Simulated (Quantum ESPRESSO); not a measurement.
Rb$_{2}$LiSbF$_{6}$, space group I4/mmm (No. 139):

```
LiRb2F6Sb
1.0
    0.00000     4.33458     4.46593
    4.33458     0.00000     4.46593
    4.33458     4.33458     0.00000
Rb Li Sb F
2 1 1 6
Direct
  0.75000   0.75000   0.75000
  0.25000   0.25000   0.25000
  0.50000   0.50000   0.50000
  0.00000   0.00000   0.00000
  0.74406   0.25594   0.25594
  0.25594   0.74406   0.74406
  0.25594   0.74406   0.25594
  0.74406   0.25594   0.74406
  0.24880   0.24880   0.75120
  0.75120   0.75120   0.24880
```
The cell was made here from a computed Materials Project entry: strained by +2 % along the cube axis and by -1 % across it, atoms relaxed (PBE without dispersion, pw.x of a modified build of Quantum ESPRESSO, symmetry kept). The parent is Rb2LiSbF6 in Fm-3m; whether this form has been observed was not checked. Stability against distortions was not tested.

```tsv
site	Wyckoff letter	site symmetry
Rb	d	-4m2
Li	b	4/mmm
Sb	a	4/mmm
F1	h	m2m
F2	e	4mm
```

Cores are frozen. Against all-electron runs on small test molecules, this scheme's |Vzz| missed by −6 to +4 % (−29 % in KF) on F. Sb had no test against all-electron runs. Spin–orbit coupling is left out, a limit on Sb.

**Question.** Where does symmetry force the field gradient to vanish or to be axial, and what does the PAW reconstruction of the field gradient on a scalar-relativistic PBE ground state (Quantum ESPRESSO, JTH datasets) give?

**Answer.** 
```csv
site,by symmetry,Vzz (a.u.),η_Q
Rb,"axial, η = 0 (an axis of order 3 or more)",under 0.02,–
Li,"axial, η = 0 (an axis of order 3 or more)",under 0.02,–
Sb,"axial, η = 0 (an axis of order 3 or more)",-0.027,0.00
F1,η is free,0.644,0.05
F2,"axial, η = 0 (an axis of order 3 or more)",0.628,0.00
```
